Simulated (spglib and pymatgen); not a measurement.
Space group I4/mmm (No. 139); a = b = 3.959 Å, c = 10.682 Å, α = β = γ = 90.00°

```json
[
 {"atom": "Nd", "site": "2a", "symmetry": "4/mmm", "x": "0.0000", "y": "0.0000", "z": "0.0000"},
 {"atom": "Mn", "site": "4d", "symmetry": "-4m2", "x": "0.0000", "y": "0.5000", "z": "0.2500"},
 {"atom": "Si", "site": "4e", "symmetry": "4mm", "x": "0.0000", "y": "0.0000", "z": "0.3791"}
]
```

In the conventional cell, repeated periodically, the Mn atom at (0.0000, 0.5000, 0.2500) of the first cell is replaced by Sc; no atom relaxes.

Give the symmetry of the changed crystal and its independent sites.

Tetragonal, point group -42m (order 8, from 16), Pearson symbol tP10. Sites in one of the equivalent settings:

Space group P-4m2 (No. 115); a = 3.9595 Å, b = 3.9595 Å, c = 10.6820 Å, α = 90.00°, β = 90.00°, γ = 90.00°

```
atom  site  symmetry       x       y       z
----  ----  --------  ------  ------  ------
Nd      2g      2mm.  0.0000  0.5000  0.2500
Sc      1b      -4m2  0.5000  0.5000  0.0000
Mn      1a      -4m2  0.0000  0.0000  0.0000
Si      2g      2mm.  0.5000  0.0000  0.1291
Mn      1d      -4m2  0.0000  0.0000  0.5000
Mn      1c      -4m2  0.5000  0.5000  0.5000
Si      2g      2mm.  0.5000  0.0000  0.3708
```

Coordinates from mp-3018 of the Materials Project (computed, not measured). Worked out with spglib and pymatgen to 0.01 Å.
